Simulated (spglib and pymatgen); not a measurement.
Space group I-42m (No. 121); a = b = 5.6181 Å, c = 11.0802 Å, α = β = γ = 90.00°

| atom | site | symmetry | x | y | z |
|---|---|---|---|---|---|
| Cu | 4d | -4.. | 0.0000 | 0.5000 | 0.2500 |
| Sn | 2b | -42m | 0.0000 | 0.0000 | 0.5000 |
| Hg | 2a | -42m | 0.0000 | 0.0000 | 0.0000 |
| S | 8i | ..m | 0.2407 | 0.2407 | 0.3586 |

Question: Decompose the zone-centre vibrations into irreducible representations and say which are IR or Raman active.

Answer: Point group -42m, 8 atoms in the primitive cell, 24 modes. Γ = 2A1 + A2 + 2B1 + 5B2 + 7E. Acoustic: B2 + E. IR active: 4B2 + 6E. Raman active: 2A1 + 2B1 + 4B2 + 6E. Silent: A2. (Labels as in phonopy's character tables, standard setting.)

The structure is the DFT-relaxed one (GGA, GGA+U or r2SCAN) of Materials Project entry mp-1025467. Analysis: spglib and pymatgen, 0.01 Å.
